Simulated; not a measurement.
Input for the program: R-BLYP/def2-TZVPP on C3H7B (SMILES C=CBC), a point of a torsion scan.

Input for the program:
```yaml
crystal:
  periodic: [false, false, false]
  atoms:
    - {symbol: C, position_ang: [1.63517654, 0.57470132, 0.30450797]}
    - {symbol: C, position_ang: [1.08259390, -0.53861274, -0.17518829]}
    - {symbol: B, position_ang: [-0.42416717, -0.71695764, -0.49493047]}
    - {symbol: C, position_ang: [-1.53101665, 0.17951645, 0.17197977]}
    - {symbol: H, position_ang: [1.04197093, 1.44685616, 0.52986481]}
    - {symbol: H, position_ang: [2.69743721, 0.67832573, 0.47039440]}
    - {symbol: H, position_ang: [1.75734679, -1.36039137, -0.39808349]}
    - {symbol: H, position_ang: [-0.74232486, -1.52371117, -1.28683045]}
    - {symbol: H, position_ang: [-1.81538574, 0.95629378, -0.54017526]}
    - {symbol: H, position_ang: [-1.21898648, 0.68110873, 1.08435087]}
    - {symbol: H, position_ang: [-2.44291871, -0.37464018, 0.38534388]}
basis:
  gaussian:
    orbitals: def2-TZVPP
hamiltonian:
  xc: {name: BLYP}
scf: {lower_state_search: off}
```

It printed:

```
WARN dft: RAYON_NUM_THREADS=1 ignored (pool sized by the plan → 1); use --threads N
Functional definition: BLYP
these checks for a lower state are left out or cut short: stability, starts, cluster_reference, orbital_swaps, neighbouring_geometries, increment
integrals: 0.11 GiB planned
1122 factors; their error is unknown
mean field: 0.95 GiB planned
mean field evaluation 1: about -3883.5904 eV, gradient 8.3e1 eV
mean field evaluation 2: about -3859.5498 eV, gradient 1.2e2 eV
mean field evaluation 4: about -3899.8990 eV, gradient 7.4e0 eV
mean field evaluation 8: about -3900.0296 eV, gradient 3.6e-1 eV
mean field evaluation 16: about -3900.0010 eV, gradient 2.2e-4 eV
mean field -3900.00104315 eV, -143.3223948201 hartree, gradient 1.9e-6 eV, S^2 0.000000; 0 other end points of the search recorded, 0 dependent functions left out
reference -3900.00141649 eV, -143.3224085401 hartree; 15, 15 occupied and 207, 207 virtual orbitals, 1122 factors
Total energy: -3900.00141649 eV, -143.3224085401 hartree
Checks for a lower state left out: stability, starts, cluster_reference, orbital_swaps, neighbouring_geometries, increment
```

The run converged.

Cost: about 2.1 core-seconds (a rough figure).
